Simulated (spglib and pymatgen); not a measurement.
Space group Pmn2₁ (No. 31); a = 8.109 Å, b = 5.785 Å, c = 5.708 Å, α = 90.00°, β = 90.00°, γ = 90.00°

```csv
atom,site,symmetry,x,y,z
K,2a,m..,0.0000,0.2699,0.0024
Eu,2a,m..,0.0000,0.7912,0.4905
Nb,4b,1,0.2517,0.2528,0.4986
O,2a,m..,0.5000,0.2526,0.4446
O,2a,m..,0.0000,0.2414,0.5332
O,4b,1,0.2315,0.0184,0.2319
O,4b,1,0.2206,0.5332,0.2841
```

The cell is strained by +2 % along [001]; perpendicular directions and fractional coordinates are kept.

### Question
Give the symmetry of the changed crystal and its independent sites.

### Answer
Orthorhombic, point group mm2 (order 4, from 4), Pearson symbol oP20. (No energy is implied.) Sites in one of the equivalent settings:

Space group Pmn2₁ (No. 31); a = 8.1088 Å, b = 5.7846 Å, c = 5.8224 Å, α = 90.00°, β = 90.00°, γ = 90.00°

```csv
atom,site,symmetry,x,y,z
K,2a,m..,0.0000,0.2699,0.0024
Eu,2a,m..,0.0000,0.7912,0.4905
Nb,4b,1,0.2517,0.2528,0.4986
O,2a,m..,0.5000,0.2526,0.4446
O,2a,m..,0.0000,0.2414,0.5332
O,4b,1,0.2315,0.0184,0.2319
O,4b,1,0.2206,0.5332,0.2841
```

Structure: Materials Project mp-1523241, relaxed with DFT. Analysis: spglib and pymatgen, 0.01 Å.
